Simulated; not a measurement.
A self-consistent single point of a sheet of MnP (2 atoms in the cell) with the unnamed code.

Method: PBE (plane waves, PAW; the unnamed code).

The change in words: lattice scaled in the plane by 1.03. Reference geometry:
```yaml
crystal:
  lattice:
    - [3.77662, 0.00000, 0.00000]
    - [-1.88831, 3.27065, 0.00000]
    - [0.00000, 0.00000, 14.00000]
  atoms:
    - { symbol: Mn, position: [0.66667, 0.33333, 0.50000], spin: 4.0 }
    - { symbol: P, position: [0.33333, 0.66667, 0.50000] }
```
(The spins are starting values, not results.)

Reference input (self-consistent single point, DFT, PBE, plane waves, default PAW files): basis.ecutwfc = 420 eV; kpoints.mp_grid.grid = 7 7 1; hamiltonian.xc = pbe; hamiltonian.pseudopotentials = {kind: paw} (the program's default PAW files); magnetization.spin_polarized = true; scf.occupations.method = cold; scf.occupations.width = 0.1 eV. This run's input differs from it in these lines:

```diff
@@ -3,4 +3,4 @@
   lattice:
-    - [3.776622, 0.000000, 0.000000]
-    - [-1.888311, 3.270650, 0.000000]
+    - [3.889921, 0.000000, 0.000000]
+    - [-1.944960, 3.368770, 0.000000]
     - [0.000000, 0.000000, 14.000000]
```

Output, abridged:

```
SCF iter   1: F=—  HF=-4653.532153 eV  |F-HF|=—  |Δ(HF+E_count)|=         —  Δρ=1.52e-2 (↑1.08e-2 ↓1.52e-2)  dr2=1.67e0  dr2_m=6.18e-2  M=3.880 μB ∫|m|=4.187 μB  β_m=0.30  ethr=3.10e-3  ⟨swp⟩=6.4  Hψ=1574  notcnv=0
Mixer restart at iter 1: flushing history
all-band conjugate gradients solve this SCF's bands
preconditioner: auto → none
   [... lines left out ...]
SCF iter  16: F=-4653.361540 eV  HF=-4653.361540 eV  |F-HF|=2.63e-9  |Δ(HF+E_count)|=   8.41e-8  S|Δr|=    0.00e0  Δρ=5.22e-7 (↑2.59e-7 ↓5.22e-7)  dr2=8.12e-10  dr2_m=6.89e-11  M=3.648 μB ∫|m|=4.160 μB  β_m=1.00  ethr=1.96e-10  ⟨swp⟩=4.2  Hψ=1042  notcnv=0
Mixer restart at iter 16: flushing history
SCF iter  17: F=-4653.361540 eV  HF=-4653.361540 eV  |F-HF|=3.00e-8  |Δ(HF+E_count)|=   7.14e-9  S|Δr|=    0.00e0  Δρ=2.31e-6 (↑1.77e-6 ↓2.31e-6)  dr2=3.20e-8  dr2_m=3.19e-10  M=3.648 μB ∫|m|=4.160 μB  ethr=4.06e-12  ⟨swp⟩=2.8  Hψ=915  notcnv=0
SCF 1 converged in 17 iterations: F = -4653.361540 eV  dr2 = 3.20e-8
Stability not checked (fill_not_monotonic)
an eigenvalue changed by more than its tolerance at an iteration that met the thresholds in force, so the SCF went on 2 times, its first undamped step at …
Magnetization: 3.6484 μB (11.8242 up, 8.1758 down)
Absolute magnetization: 4.1606 μB (∫|ρ↑−ρ↓|, with the PAW one-centre terms)
Spin contamination: 0.2036 ħ² per cell (⟨S²⟩ above its minimum at these occupations)
Per-site moments (μB) at R_I (Å): [(3.2765343483131235, 0.9264118056482598), (-0.15330242861751606, 0.9264118056482598)]
   [... lines left out ...]
Free energy (F): -4653.361540 eV
Fermi energy:    -1.778599 eV
   [... lines left out ...]
  atom   2  P      0.00000000     0.00000000    -0.00000000
--- Stress (GPa, compression-positive) ---
        0.769972       0.000000      -0.000000
        0.000000       0.769972      -0.000000
       -0.000000      -0.000000       0.000050
  P = ⅓ Tr σ = 0.5133 GPa (5.133 kbar)
  The stress holds the Pulay correction. Without it, at fixed plane waves, as pw.x and ABINIT print it: P = 0.5057 GPa
```

The run converged in 17 iterations. 

The starting cell was generated: these elements placed on a structure prototype, without a prior relaxation; it need not be a known phase or ordering of this composition. For this run, on top of that: lattice scaled in the plane by 1.03. With one magnetic atom in the cell only a parallel order is possible.

These are the values that this program gave, and no reference: magnetic slabs can end in a higher state.

Keys are those of the unnamed code.
